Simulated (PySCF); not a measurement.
Gas-phase reaction: InH2Cl + Cl2 ⇌ InHCl2 + HCl

Method: PySCF energies plus ideal-gas RRHO corrections (1 bar). † marks an energy on the PBE0/def2-TZVP geometry and frequencies. CCSD(T) freezes the core. All species are closed-shell singlets. B3LYP is the form with VWN-RPA correlation. In: scalar-relativistic def2 core potential, no spin-orbit coupling. InH2Cl, InHCl2: computed as isolated molecules; such fragments, hydroxides, amides, oligomers or adducts are transient or little studied in the gas. CCSD(T) isn't extrapolated to the basis-set limit; its ΔH°(298 K) is -305.8 kJ in def2-SVP and -289.3 kJ in def2-TZVPP. The harmonic model lacks anharmonicity and excited electronic states, which grow with temperature; levels with a mode under 35 cm⁻¹ are left out. Soft modes under 120 cm⁻¹ make the harmonic entropy rough for InHCl2.

ΔH° and ΔS° at 298 K: B3LYP/def2-TZVP† -270 kJ, 1 J/K; BLYP/def2-TZVP† -259 kJ, 1 J/K; CCSD(T)/def2-SVP† -306 kJ, 1 J/K; HF/def2-TZVP† -304 kJ, 1 J/K.

With the heat capacities included, give log10 K (1 bar) at 500, 600, 800, 1200, 1400 K from B3LYP/def2-TZVP†, BLYP/def2-TZVP†, CCSD(T)/def2-SVP†, HF/def2-TZVP†.


```tsv
T (K)	B3LYP/def2-TZVP†	BLYP/def2-TZVP†	CCSD(T)/def2-SVP†	HF/def2-TZVP†
500	28.4	27.2	32.0	31.8
600	23.7	22.7	26.7	26.5
800	17.8	17.0	20.1	20.0
1200	11.9	11.4	13.5	13.4
1400	10.2	9.8	11.6	11.5
```
